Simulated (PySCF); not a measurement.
Gas-phase reaction: Cl₂ + C₂H₂ (acetylene) + 2 CH₂Cl₂ = 2 CH₃CCl₃

Computed with PySCF (xtb for GFN2) and rigid-rotor harmonic-oscillator thermochemistry at 1 bar. † marks an energy on the PBE0/def2-TZVP geometry and frequencies; other levels use their own. MP2 and CCSD(T) freeze the core. All species are closed-shell singlets. MP2 isn't extrapolated to the basis-set limit; its ΔH°(298 K) is -403.4 kJ in def2-SVP and -361.7 kJ in def2-TZVPP. CCSD(T) isn't extrapolated to the basis-set limit; its ΔH°(298 K) is -373.6 kJ in def2-SVP and -329.6 kJ in def2-TZVPP. The harmonic model lacks anharmonicity and excited electronic states, which grow with temperature; levels with a mode under 35 cm⁻¹ are left out. Internal rotation in CH₃CCl₃ is treated as a harmonic vibration of one conformer, which makes the entropy rough.

ΔH° and ΔS° at 298 K: CCSD(T)/def2-SVP† -374 kJ, -324 J/K; GFN2-xTB -365 kJ, -316 J/K; MP2/def2-SVP† -403 kJ, -324 J/K; MP2/def2-TZVPP† -362 kJ, -324 J/K; PBE/def2-TZVP† -326 kJ, -324 J/K; PBE0/def2-TZVP -344 kJ, -324 J/K.

Task: With the heat capacities included, give log10 K (1 bar) at 600, 800, 1000, 1200, 1800 K from CCSD(T)/def2-SVP†, GFN2-xTB, MP2/def2-SVP†, MP2/def2-TZVPP†, PBE/def2-TZVP†, PBE0/def2-TZVP.

Result: 
```tsv
T (K)	CCSD(T)/def2-SVP†	GFN2-xTB	MP2/def2-SVP†	MP2/def2-TZVPP†	PBE/def2-TZVP†	PBE0/def2-TZVP
600	15.7	15.4	18.3	14.6	11.6	13.1
800	7.6	7.5	9.6	6.9	4.6	5.7
1000	2.9	2.9	4.4	2.3	0.4	1.3
1200	-0.3	-0.2	1.0	-0.8	-2.3	-1.5
1800	-5.4	-5.2	-4.5	-5.7	-6.7	-6.2
```
